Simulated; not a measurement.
# How many bands does the GW gap of KBaLaWO6 (F-43m) need?

Aim: see how the G0W0 gap of KBaLaWO6 (F-43m) on PBE moves with empty bands and screening cutoff, and what each rung costs.

Calculated with an electronic-structure code; G0W0 on PBE, plane waves, PAW; PAW set soft_1.

### 1. The structure

It takes space group F-43m (No. 216, cubic). Conventional cell: a = 8.689 Å, b = 8.689 Å, c = 8.689 Å, α = 90.00°, β = 90.00°, γ = 90.00°. Nearest to K lie 12 O at 3.08 Å. Nearest to Ba lie 12 O at 3.08 Å. Nearest to La lie 6 O at 2.39 Å. Nearest to W lie 6 O at 1.96 Å. Nearest to O lie 1 W at 1.96 Å and 1 La at 2.39 Å and 2 K at 3.08 Å and 2 Ba at 3.08 Å. Farther neighbours and most contacts between anions are not listed.

The cell and positions are those that the Materials Project relaxed with its own functionals (PBE, PBE+U or r2SCAN), kept fixed. Spin-orbit coupling is left out unless a step names it.

### 2. 147 empty bands, screening to 54 eV

G0W0 replaces the xc potential by the self-energy, built once from these orbitals. Only a window of levels is corrected, while the sums run over the empty bands that the input names. This step takes PAW set soft_1 files.

The input, input.yaml:

```yaml
crystal:
  lattice:
    - [0.0, 4.34454689, 4.34454689]
    - [4.34454689, 0.0, 4.34454689]
    - [4.34454689, 4.34454689, 0.0]
  atoms:
    - { symbol: K, position: [0.25, 0.25, 0.25] }
    - { symbol: Ba, position: [0.75, 0.75, 0.75] }
    - { symbol: La, position: [0.0, 0.0, 0.0] }
    - { symbol: W, position: [0.5, 0.5, 0.5] }
    - { symbol: O, position: [0.72548586, 0.27451414, 0.27451414] }
    - { symbol: O, position: [0.27451414, 0.72548586, 0.72548586] }
    - { symbol: O, position: [0.72548586, 0.72548586, 0.27451414] }
    - { symbol: O, position: [0.27451414, 0.27451414, 0.72548586] }
    - { symbol: O, position: [0.27451414, 0.72548586, 0.27451414] }
    - { symbol: O, position: [0.72548586, 0.27451414, 0.72548586] }
kpoints:
  mp_grid: { grid: [4, 4, 4] }
hamiltonian:
  xc: pbe
  pseudopotentials: { kind: paw, paw: { folder: soft_1 } }
scf:
  occupations: { method: fixed }
gw:
  n_empty_bands: 147
  ecut_chi: 54
  qp_bands: [v3, c3]
  qp_kpoints: band_edges
  screening: { model: contour_deformation }
```

On the command line:

```
dft run input.yaml --threads 2 --pin off --max-ram 92160MiB --backend cuda --events-out ev --progress --plain --runs-dir out --devices 1 --max-vram 13GiB
```

Numbers of over 12 decimals in the logs are rounded to 6 here.

The program printed:

```text
GPUs: using 1 of 1 available (devices: 1).
Engine: dft, x86_64-unknown-linux-gnu
Pseudopotentials: kind: paw
Pseudopotential: K, paw, valence charge 9, recommended cutoff 420 eV (normal), soft_1/K.paw
Pseudopotential: Ba, paw, valence charge 10, recommended cutoff 420 eV (normal), soft_1/Ba.paw
Pseudopotential: La, paw, valence charge 11, recommended cutoff 420 eV (normal), soft_1/La.paw
Pseudopotential: W, paw, valence charge 14, recommended cutoff 420 eV (normal), soft_1/W.paw
Pseudopotential: O, paw, valence charge 6, recommended cutoff 420 eV (normal), soft_1/O.paw
Functional definition: PBE
  parameter kappa = 0.804
  parameter beta = 0.066725
  exchange = pbe_x(kappa = kappa, mu = beta*pi^2/3)
  correlation = pbe_c(beta = beta)
device memory: the entry about to start is reckoned to put 2.5 GiB on a device that reports 31.3 GiB free (of which the cap on the GPU budget leaves the run 13.0 GiB)
GPU FFT provider: cuFFT
GPU libraries: cuBLAS 13.8.2, cuFFT 12.4.0, cuSOLVER 12.3.4
Crystal: 10 atoms, lattice volume = 164.007 Å³
Basis set: ecut = 420 eV, 3143 PW (Γ)
Bands: 50, of which v1, the nominal top of the filled ones, is band 40 counted from 1 (39 counted from 0)
Symmetry: 24 space group operations
Space group: F-43m (ITA 216), of the structure as read, at distance tolerance 5.5e-5 Å
k-points: 8 of 64 (time reversal used)
Non-local potential: K, projectors of the file, l = 0: 3, l = 1: 2, l = 2: 2
Non-local potential: Ba, projectors of the file, l = 0: 3, l = 1: 2, l = 2: 2, l = 3: 2
Non-local potential: La, projectors of the file, l = 0: 3, l = 1: 2, l = 2: 2, l = 3: 3
Non-local potential: W, projectors of the file, l = 0: 3, l = 1: 2, l = 2: 2, l = 3: 1
Non-local potential: O, projectors of the file, l = 0: 2, l = 1: 2, l = 2: 1
PAW form: soft (Blöchl's): semilocal exchange-correlation on the pseudo side does not see the compensation charge
PAW one-centre angular grid: K, 110 points (default); XC on 64 Gauss nodes
PAW one-centre angular grid: Ba, 194 points (default); XC on 64 Gauss nodes
PAW one-centre angular grid: La, 590 points (default); XC on 64 Gauss nodes
PAW one-centre angular grid: W, 590 points (default); XC on 64 Gauss nodes
PAW one-centre angular grid: O, 110 points (default); XC on 64 Gauss nodes
Initial density: superposition of atomic densities (chi_scale 0.1, normalization cell, long waves kept (reshape's long-wave potential 0.02 eV rms))
Initial wavefunctions: pseudopotential atomic-orbital guess
GPU buffer pool allocated for 91125 grid points (all kernels)
GPU transforms: local potential and band sums: pruned to the plane-wave sphere, on 45×45×45
Functional: x = pbe(κ = 0.804, μ = 0.219515), c = pbe(β = 0.066725)
SCF iter   1: F=—  HF=-27549.771444 eV  |F-HF|=—  |Δ(HF+E_count)|=         —  Δρ=9.87e-2  dr2=5.23e1  ethr=3.10e-3  ⟨swp⟩=4.0  Hψ=1249  notcnv=0  defer=27
preconditioner: auto → Resta (q_TF=auto, 2.421 Å⁻¹)  ε∞=6.3  [insulator: Δε(μ)=1.178 eV  Ē_g=10.211 eV  n_scr=50 (ndim 8)  ℏωp=23.6 eV  f_vac=0.000  ε∞_Penn≈6.3]
SCF iter   2: F=—  HF=-27540.960128 eV  |F-HF|=—  |Δ(HF+E_count)|=    8.81e0  Δρ=4.20e-2  dr2=3.93e0  ethr=3.10e-3  ⟨swp⟩=4.6  Hψ=1217  notcnv=0  defer=44
SCF iter   3: F=—  HF=-27540.257391 eV  |F-HF|=—  |Δ(HF+E_count)|=   7.03e-1  Δρ=2.32e-2  dr2=6.53e-1  ethr=3.10e-3  ⟨swp⟩=3.0  Hψ=823  notcnv=0  defer=51
SCF iter   4: F=—  HF=-27540.162305 eV  |F-HF|=—  |Δ(HF+E_count)|=   9.51e-2  Δρ=1.03e-2  dr2=2.04e-1  ethr=8.16e-4  ⟨swp⟩=2.6  Hψ=607  notcnv=0  defer=56
SCF iter   5: F=—  HF=-27540.150856 eV  |F-HF|=—  |Δ(HF+E_count)|=   1.14e-2  Δρ=2.92e-3  dr2=1.61e-2  ethr=2.55e-4  ⟨swp⟩=3.0  Hψ=732  notcnv=0  defer=60
SCF iter   6: F=—  HF=-27540.159403 eV  |F-HF|=—  |Δ(HF+E_count)|=   8.55e-3  Δρ=5.76e-4  dr2=5.48e-4  ethr=2.02e-5  ⟨swp⟩=2.0  Hψ=677  notcnv=0  defer=60
SCF iter   7: F=—  HF=-27540.160038 eV  |F-HF|=—  |Δ(HF+E_count)|=   6.35e-4  Δρ=1.61e-4  dr2=9.65e-5  ethr=6.84e-7  ⟨swp⟩=2.1  Hψ=662  notcnv=0  defer=59
SCF iter   8: F=—  HF=-27540.160049 eV  |F-HF|=—  |Δ(HF+E_count)|=   1.10e-5  Δρ=6.80e-5  dr2=1.46e-5  ethr=1.21e-7  ⟨swp⟩=2.6  Hψ=693  notcnv=0  defer=55
SCF iter   9: F=—  HF=-27540.160048 eV  |F-HF|=—  |Δ(HF+E_count)|=   1.30e-6  Δρ=1.79e-5  dr2=1.13e-6  ethr=1.83e-8  ⟨swp⟩=2.0  Hψ=605  notcnv=0  defer=57
SCF iter  10: F=-27540.160047 eV  HF=-27540.160047 eV  |F-HF|=2.58e-8  |Δ(HF+E_count)|=   1.47e-7  Δρ=5.40e-6  dr2=8.35e-8  ethr=1.25e-10  ⟨swp⟩=12.4  Hψ=2218  notcnv=0
SCF 1 converged in 10 iterations: F = -27540.160047 eV  dr2 = 8.35e-8
  greatest PAW one-centre occupation: 1.000 electrons in one spin orbital (limit 2), on the W atom at site 3 (counted from 0), in its partial waves of l = 0
device memory: the entry about to start is reckoned to put 3.1 GiB on a device that reports 31.3 GiB free (of which the cap on the GPU budget leaves the run 13.0 GiB)
NSCF: frozen V_eff on 8 k-points
the band table was solved once the SCF had ended and its energy, with any forces and stress, was formed, with the checks that follow a solve (1547 applications of the Hamiltonian). They found nothing against the state; the energy, forces and stress were not computed again (output.eigenvalues in the input reference)
device memory: the entry about to start is reckoned to put 3.0 GiB on a device that reports 30.8 GiB free (of which the cap on the GPU budget leaves the run 13.0 GiB)
NSCF: frozen V_eff on 8 k-points
G₀W₀ screening: q 1/8
[... further progress lines ...]
device memory: the entry about to start is reckoned to put 1.1 GiB on a device that reports 37.4 GiB free (of which the cap on the GPU budget leaves the run 13.0 GiB)
NSCF: frozen V_eff on 1 k-points
SCF converged after 10 iterations
Free energy (F): -27540.160047 eV
Harris-Foulkes:  -27540.160047 eV  (|F-HF|=2.58e-8)
Internal energy: -27540.160047 eV  (E = F + TS)
E sigma→0 (E₀):  -27540.160047 eV
Fermi energy:    7.794920 eV
--- Per-component energies (eV) ---
  E_band       = -406.321176
  E_kinetic    = 2023.059591
  E_local      = -4629.522715  (includes V_loc(G=0)·N_el)
  E_nonlocal   = 480.680387
  E_hartree    = 1750.249924
  E_xc         = -1173.972789
  E_vxc        = -1217.856026  (∫ρ·V_xc dr)
  E_paw        = -20945.480740  (= ΣΔE_a)
  E_vpaw       = -563.177176  (= ΣTr[D̂ρ^β])
  E_aug_tail   = 0.004689  (compensation charges beyond the density's cutoff)
  E_ewald      = -5045.178396
  E_smearing   = -0.000000  (= −TS)
  E_closure    = -0.000000  (closes the sum)
  Σ components = -27540.160047   (vs F -27540.160047, Δ=0.00e0)
--- Band table (eV; the first three rows and the last of 8) ---
  k-point 0: bands = [... 36 lower, 7.2458, 7.7949, 7.7949, 7.7949, 10.4366, 10.4366, 10.4366, 12.8194, ... 6 higher]
  k-point 1: bands = [... 36 lower, 6.9543, 7.6241, 7.6241, 7.6737, 10.7453, 10.8060, 10.8060, 12.9455, ... 6 higher]
  k-point 2: bands = [... 36 lower, 7.0411, 7.4388, 7.4388, 7.5091, 11.1246, 11.1522, 11.1522, 12.9327, ... 6 higher]
  k-point 7: bands = [... 36 lower, 7.1294, 7.2026, 7.4663, 7.5687, 10.9921, 11.0396, 11.6307, 12.9781, ... 6 higher]
--- G₀W₀: contour deformation, 6 samples at zero and on the imaginary axis and 2 off it, 64 q-points, 147 empty bands' worth ---
  eigenvalues of the whole cell's RPA ε∞ on this k-mesh (on a slab, of 1 + 4πα/V) = 4.4522, 4.4522, 4.4522; static W/v taken at q = 0 is 0.224610
  bands read: the sum over 187 bands ends inside a degenerate multiplet in 3 slots, whose members it reads at an even weight; the widest, k=2: bands 187 to 188 (counted from 1) at 1/2 each
  gw.qp_kpoints: band_edges: 8 of 8 stored k-points solved, in 1 pass; an edge of the gap read off the rows below is read off those points alone
    ik  band        ε_KS         Σx   Σc(E_QP)       V_xc       Z   E_QP_lin       E_QP  E_QP is
     0    38      7.7949   -25.4869     4.8987   -20.4266  0.7310     7.6329     7.6334  root
     0    39      7.7949   -25.4869     4.8987   -20.4266  0.7310     7.6329     7.6334  root
     0    40      7.7949   -25.4869     4.8987   -20.4266  0.7310     7.6329     7.6334  root
     0    41     10.4366   -13.0662    -3.6900   -17.9130  0.7935    11.6103    11.5934  root
     0    42     10.4366   -13.0662    -3.6900   -17.9130  0.7935    11.6103    11.5934  root
     0    43     10.4366   -13.0662    -3.6900   -17.9130  0.7935    11.6103    11.5934  root
     1    38      7.6241   -25.1168     4.8520   -20.0741  0.7308     7.4326     7.4333  root
     1    39      7.6241   -25.1168     4.8520   -20.0741  0.7308     7.4326     7.4333  root
     1    40      7.6737   -25.3036     4.8886   -20.2396  0.7298     7.4977     7.4983  root
     1    41     10.7453   -13.8426    -3.8453   -18.9603  0.7865    12.0406    12.0176  root
     1    42     10.8060   -14.1547    -3.8006   -19.2758  0.7840    12.1514    12.1266  root
     1    43     10.8060   -14.1547    -3.8006   -19.2758  0.7840    12.1514    12.1266  root
     2    38      7.4388   -24.7986     4.8225   -19.7618  0.7298     7.2236     7.2245  root
     2    39      7.4388   -24.7986     4.8225   -19.7618  0.7298     7.2236     7.2245  root
     2    40      7.5091   -25.0529     4.8836   -19.9726  0.7280     7.3117     7.3125  root
     2    41     11.1246   -15.1767    -4.0914   -20.7266  0.7753    12.6181    12.5830  root
     2    42     11.1522   -15.2025    -4.0896   -20.8278  0.7743    12.7274    12.6879  root
     2    43     11.1522   -15.2025    -4.0896   -20.8278  0.7743    12.7274    12.6879  root
     3    38      7.5001   -25.1270     4.8126   -20.1161  0.7328     7.3011     7.3018  root
     3    39      7.5001   -25.1270     4.8126   -20.1161  0.7328     7.3011     7.3018  root
     3    40      7.7793   -25.4391     4.8956   -20.3775  0.7309     7.6128     7.6133  root
     3    41     10.3526   -12.8678    -3.7823   -17.7967  0.7954    11.5158    11.4992  root
     3    42     11.1143   -15.0837    -3.8708   -20.3655  0.7756    12.5568    12.5253  root
     3    43     11.1143   -15.0837    -3.8708   -20.3655  0.7756    12.5568    12.5253  root
[...]
6    42     11.6337   -16.5664    -3.9592   -21.9849  0.7605    13.1336    13.0931  root
     6    43     11.6337   -16.5664    -3.9592   -21.9849  0.7605    13.1336    13.0931  root
     7    38      7.2026   -25.7581     4.7424   -20.8553  0.7409     7.0418     7.0422  root
     7    39      7.4663   -25.2184     4.7695   -20.2496  0.7359     7.2663     7.2670  root
     7    40      7.5687   -25.2273     4.8195   -20.2128  0.7333     7.3730     7.3737  root
     7    41     10.9921   -14.5997    -3.9589   -19.9289  0.7797    12.3913    12.3624  root
     7    42     11.0396   -14.9450    -3.8988   -20.2446  0.7771    12.4709    12.4405  root
     7    43     11.6307   -16.5367    -3.9707   -21.9680  0.7607    13.1321    13.0914  root
```

It took 21 s on 1 × NVIDIA H100 80GB HBM3 (shared by 6 runs) with 2 threads of AMD EPYC 7R13 (Zen 3), shared host; peak memory 1.3 GiB.

Reading the cycles: dr2 is the Hartree energy of the density residual (eV), the measure of convergence; HF is the Harris–Foulkes estimate of the energy, which meets the free energy F at convergence.

This step gave:

```
bands summed                                 : 187
RPA ε∞ on this mesh (eigenvalues)            : 4.452, 4.452, 4.452
plane waves in the screening matrix          : 169
q-points in the mesh                         : 64
G0W0 gap on the mesh                         : 3.802 eV
k of the valence top                         : 0, 0, 0
k of the conduction bottom                   : 0, -0.5, -0.5
starting gap on the mesh                     : 2.495 eV
Z at the valence top                         : 0.7310
Z at the conduction bottom                   : 0.7965
least direct G0W0 gap on the computed points : 3.842 eV
```

The gap on the mesh goes from 2.50 eV to 3.80 eV, a correction of +1.31 eV. Between the two edge states, bare exchange in place of the xc potential would open the gap by 10.06 eV, and correlation takes back 8.75 eV.

### 3. 417 empty bands, screening to 108 eV

Another rung: the empty bands reach about as high as the screening cutoff, so the two stay in balance.

input.yaml, as its differences from that of step 2:

```diff
@@ -24,4 +24,4 @@
 gw:
-  n_empty_bands: 147
-  ecut_chi: 54
+  n_empty_bands: 417
+  ecut_chi: 108
   qp_bands: [v3, c3]
```

The program printed:

```text
GPUs: using 1 of 1 available (devices: 1).
[...]
GPU FFT provider: cuFFT
GPU libraries: cuBLAS 13.8.2, cuFFT 12.4.0, cuSOLVER 12.3.4
Crystal: 10 atoms, lattice volume = 164.007 Å³
Basis set: ecut = 420 eV, 3143 PW (Γ)
Bands: 50, of which v1, the nominal top of the filled ones, is band 40 counted from 1 (39 counted from 0)
Symmetry: 24 space group operations
[...]
k-points: 8 of 64 (time reversal used)
[...]
GPU buffer pool allocated for 91125 grid points (all kernels)
[...]
SCF iter   1: F=—  HF=-27549.771444 eV  |F-HF|=—  |Δ(HF+E_count)|=         —  Δρ=9.87e-2  dr2=5.23e1  ethr=3.10e-3  ⟨swp⟩=4.0  Hψ=1249  notcnv=0  defer=27
[...]
SCF iter  10: F=-27540.160047 eV  HF=-27540.160047 eV  |F-HF|=2.58e-8  |Δ(HF+E_count)|=   1.47e-7  Δρ=5.40e-6  dr2=8.35e-8  ethr=1.25e-10  ⟨swp⟩=12.4  Hψ=2218  notcnv=0
SCF 1 converged in 10 iterations: F = -27540.160047 eV  dr2 = 8.35e-8
[...]
NSCF: frozen V_eff on 8 k-points
[...]
G₀W₀ screening: q 1/8
[... further progress lines ...]
[...]
SCF converged after 10 iterations
Free energy (F): -27540.160047 eV
[...]
Internal energy: -27540.160047 eV  (E = F + TS)
E sigma→0 (E₀):  -27540.160047 eV
Fermi energy:    7.794920 eV
[...]
--- Band table (eV; the first three rows and the last of 8) ---
  k-point 0: bands = [... 36 lower, 7.2458, 7.7949, 7.7949, 7.7949, 10.4366, 10.4366, 10.4366, 12.8194, ... 6 higher]
  k-point 1: bands = [... 36 lower, 6.9543, 7.6241, 7.6241, 7.6737, 10.7453, 10.8060, 10.8060, 12.9455, ... 6 higher]
  k-point 2: bands = [... 36 lower, 7.0411, 7.4388, 7.4388, 7.5091, 11.1246, 11.1522, 11.1522, 12.9327, ... 6 higher]
  k-point 7: bands = [... 36 lower, 7.1294, 7.2026, 7.4663, 7.5687, 10.9921, 11.0396, 11.6307, 12.9781, ... 6 higher]
[...]
0    38      7.7949   -25.4869     4.6580   -20.4266  0.7223     7.3896     7.3926  root
     0    39      7.7949   -25.4869     4.6580   -20.4266  0.7223     7.3896     7.3926  root
     0    40      7.7949   -25.4869     4.6580   -20.4266  0.7223     7.3896     7.3926  root
     0    41     10.4366   -13.0662    -4.0636   -17.9130  0.7874    11.2272    11.2199  root
     0    42     10.4366   -13.0662    -4.0636   -17.9130  0.7874    11.2272    11.2199  root
     0    43     10.4366   -13.0662    -4.0636   -17.9130  0.7874    11.2272    11.2199  root
     1    38      7.6241   -25.1168     4.6148   -20.0741  0.7224     7.1926     7.1962  root
     1    39      7.6241   -25.1168     4.6148   -20.0741  0.7224     7.1926     7.1962  root
[...]
7    40      7.5687   -25.2273     4.5741   -20.2128  0.7254     7.1245     7.1283  root
     7    41     10.9921   -14.5997    -4.3523   -19.9289  0.7726    11.9828    11.9689  root
     7    42     11.0396   -14.9450    -4.2913   -20.2446  0.7698    12.0628    12.0479  root
     7    43     11.6307   -16.5367    -4.3763   -21.9680  0.7519    12.7054    12.6857  root
```

Run time: 40 s. Hardware: 1 × NVIDIA H100 80GB HBM3 (shared by 6 runs) with 2 threads; peak memory 1.7 GiB; 57 s of CPU time.

This step gave:

| Item | Value |
| --- | --- |
| bands summed | 457 |
| RPA ε∞ on this mesh (eigenvalues) | 4.435, 4.435, 4.435 |
| plane waves in the screening matrix | 411 |
| q-points in the mesh | 64 |
| G0W0 gap on the mesh | 3.664 eV |
| k of the valence top | 0, 0, 0 |
| k of the conduction bottom | 0, -0.5, -0.5 |
| starting gap on the mesh | 2.495 eV |
| Z at the valence top | 0.7223 |
| Z at the conduction bottom | 0.7907 |
| least direct G0W0 gap on the computed points | 3.703 eV |

Against the run with 4×4×4 mesh, 147 empty bands, screening to 54 eV, PAW set soft_1 files, the gap moves by −0.14 eV.

### 4. 899 empty bands, screening to 180 eV

input.yaml, as its differences from that of step 3:

```diff
@@ -24,4 +24,4 @@
 gw:
-  n_empty_bands: 417
-  ecut_chi: 108
+  n_empty_bands: 899
+  ecut_chi: 180.0
   qp_bands: [v3, c3]
```

The program printed:

```text
GPUs: using 1 of 1 available (devices: 1).
[...]
GPU FFT provider: cuFFT
GPU libraries: cuBLAS 13.8.2, cuFFT 12.4.0, cuSOLVER 12.3.4
Crystal: 10 atoms, lattice volume = 164.007 Å³
Basis set: ecut = 420 eV, 3143 PW (Γ)
Bands: 50, of which v1, the nominal top of the filled ones, is band 40 counted from 1 (39 counted from 0)
Symmetry: 24 space group operations
[...]
k-points: 8 of 64 (time reversal used)
[...]
1    39      7.6241   -25.1168     4.4036   -20.0741  0.7173     6.9767     6.9849  root
[...]
7    40      7.5687   -25.2273     4.3580   -20.2128  0.7205     6.9035     6.9123  root
     7    41     10.9921   -14.5997    -4.5518   -19.9289  0.7694    11.7780    11.7695  root
     7    42     11.0396   -14.9450    -4.4952   -20.2446  0.7665    11.8532    11.8440  root
     7    43     11.6307   -16.5367    -4.6055   -21.9680  0.7479    12.4682    12.4565  root
[key lines of the parts left out:]
SCF converged after 10 iterations
Free energy (F): -27540.160047 eV
Fermi energy:    7.794920 eV
```

It took 72 s on 1 × NVIDIA H100 80GB HBM3 (shared by 6 runs) with 2 threads; peak memory 3 GiB; 1.8 min of CPU time.

This step gave:

```yaml
bands_summed: 939
rpa_eps_infinity_on_this_mesh_eigenvalues: 4.418, 4.418, 4.418
plane_waves_in_the_screening_matrix: 893
g0w0_gap_on_the_mesh: 3.707 eV
k_of_the_valence_top: 0, 0, 0
k_of_the_conduction_bottom: 0, -0.5, -0.5
starting_gap_on_the_mesh: 2.495 eV
least_direct_g0w0_gap_on_the_computed_points: 3.744 eV
```

Against the run with 4×4×4 mesh, 417 empty bands, screening to 108 eV, PAW set soft_1 files, the gap moves by +0.04 eV.

[end of part 1 of 2]

[Paths, hosts, dates, memory and timing lines, banners, echoed tables and standing remarks are left out of the program output.]

[Logs are printed without paths, hosts, clocks, repeated set-up lines and the standing remarks that a program may print on its own settings, such as how far it seeks lower states.]

[Runs of the session that timed out or met a known fault of the program may be left out.]

[Cells called generated may have been cut or substituted from an entry of the Crystallography Open Database or the Materials Project.]

[Hosts, paths, dates, database ids (printed as entryN), source tags and the programs' standing remarks are cut or masked in the printed files.]
